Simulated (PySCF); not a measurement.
C4H8Si. Atoms are numbered in the order given.

```xyz
13

Si     0.0000     0.0000     0.6639
C     -1.4740     0.4662    -0.3945
C     -2.6437    -0.1825    -0.3446
C      1.4740    -0.4662    -0.3945
C      2.6437     0.1825    -0.3446
H     -0.4190    -1.1453     1.5284
H      0.4190     1.1453     1.5284
H     -1.3775     1.3037    -1.0996
H     -3.4953     0.0972    -0.9771
H     -2.8046    -1.0280     0.3360
H      1.3775    -1.3037    -1.0996
H      3.4953    -0.0972    -0.9771
H      2.8046     1.0280     0.3360
```

Geometry optimised at ωB97X-D3(BJ)/def2-SVP. Other conformers were not sampled.

These are TDA-PBE0/def2-SVPD (PySCF 2.14.0) values and carry that method's errors.

Vertical excitations. Isolated molecule, no solvent. State labels are in the subgroup C2.

Computed excitation energies, oscillator strengths and character:
```tsv
state	symmetry	energy (eV)	λ (nm)	f	main pairs
S1	B	6.19	200	0.077	HOMO→LUMO 57 %, HOMO−1→LUMO+1 22 %, HOMO−2→LUMO 17 %
S2	A	6.35	195	0.000	HOMO−1→LUMO 60 %, HOMO→LUMO+1 29 %
S3	B	6.83	181	0.012	HOMO−2→LUMO 73 %
S4	A	7.05	176	0.016	HOMO−3→LUMO 51 %, HOMO−2→LUMO+1 24 %, HOMO→LUMO+1 20 %
S5	A	7.28	170	0.004	HOMO−2→LUMO+1 49 %, HOMO→LUMO+1 22 %, HOMO−1→LUMO 17 %
S6	B	7.37	168	0.819	HOMO−1→LUMO+1 52 %, HOMO→LUMO 23 %, HOMO−3→LUMO+1 8 %
S7	B	7.53	165	0.100	HOMO−4→LUMO 47 %, HOMO→LUMO+2 27 %, HOMO−3→LUMO+1 14 %
S8	A	7.59	163	0.024	HOMO→LUMO+3 67 %, HOMO−1→LUMO+2 21 %
S9	B	7.59	163	0.032	HOMO→LUMO+2 50 %, HOMO−4→LUMO 34 %, HOMO−1→LUMO+3 9 %
S10	A	7.76	160	0.012	HOMO−4→LUMO+1 22 %, HOMO−1→LUMO+2 19 %, HOMO−3→LUMO 18 %, HOMO−2→LUMO+1 16 %
T1	B	4.15	299	0	HOMO→LUMO 62 %, HOMO−1→LUMO+1 28 %
T2	A	4.18	296	0	HOMO−1→LUMO 52 %, HOMO→LUMO+1 38 %
T3	B	5.81	213	0	HOMO−2→LUMO 54 %, HOMO−1→LUMO+1 21 %, HOMO→LUMO 15 %
T4	A	5.88	211	0	HOMO→LUMO+1 32 %, HOMO−1→LUMO 27 %, HOMO−3→LUMO 20 %, HOMO−2→LUMO+1 20 %
```
Triplets are in the Tamm–Dancoff approximation.
